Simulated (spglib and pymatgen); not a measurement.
```cif
data_I12K4Tc2
_chemical_formula_sum 'K4 Tc2 I12'
_space_group_name_H-M_alt 'P21/c'
_space_group_IT_number 14
_space_group_name_Hall '-P 2ybc'
_cell_length_a 7.95028
_cell_length_b 8.16405
_cell_length_c 13.74515
_cell_angle_alpha 90.000
_cell_angle_beta 125.044
_cell_angle_gamma 90.000
loop_
_space_group_symop_operation_xyz
  'x, y, z'
  '-x, -y, -z'
  '-x, y+1/2, -z+1/2'
  'x, -y+1/2, z+1/2'
loop_
_atom_site_label
_atom_site_type_symbol
_atom_site_symmetry_multiplicity
_atom_site_Wyckoff_symbol
_atom_site_fract_x
_atom_site_fract_y
_atom_site_fract_z
_atom_site_occupancy
K1 K 4 e 0.72931 0.06969 0.24900 1
Tc1 Tc 2 a 0.00000 0.00000 0.00000 1
I1 I 4 e 0.31800 0.80794 0.03728 1
I2 I 4 e 0.16829 0.99823 0.23932 1
I3 I 4 e 0.22068 0.22074 0.53163 1
```

Task: List the strongest reflections for Cu Kα radiation (λ = 1.54184 Å).

Result: Simulated powder pattern, Cu Kα, λ = 1.54184 Å (kinematic, ideal powder, no thermal factors, no anomalous dispersion; the 30 strongest lines at most, above 1 %, up to 2θ = 90°):

```tsv
2θ (°)	d (Å)	I/Imax (%)	hkl
13.40	6.608	39	(011)
13.60	6.509	18	(100)
13.67	6.478	20	(-1 0 2)
15.56	5.696	51	(-1 1 1)
15.75	5.627	26	(002)
24.51	3.631	21	(-1 2 1)
24.91	3.574	23	(-2 1 2)
25.76	3.458	21	(120)
26.13	3.411	27	(-2 1 1)
26.22	3.399	13	(102)
26.32	3.386	36	(-1 0 4)
26.99	3.304	100	(022)
27.40	3.255	36	(200)
27.54	3.239	36	(-2 0 4)
29.24	3.054	13	(121)
29.30	3.048	13	(-1 2 3)
29.55	3.023	17	(210)
31.41	2.848	83	(-2 2 2)
31.81	2.813	53	(004)
34.85	2.575	23	(-1 3 1)
35.65	2.519	12	(-1 1 5)
40.96	2.203	14	(-2 3 1)
41.37	2.182	13	(-3 2 2)
41.77	2.163	13	(-1 0 6)
45.22	2.005	20	(222)
45.40	1.998	18	(-2 2 6)
45.90	1.977	12	(-1 4 1)
47.24	1.924	12	(-2 3 5)
47.48	1.915	21	(124)
47.65	1.909	29	(-3 2 6)+(213)
```

Structure: Materials Project mp-573568, relaxed with DFT. By spglib and pymatgen, symprec 0.01 Å.
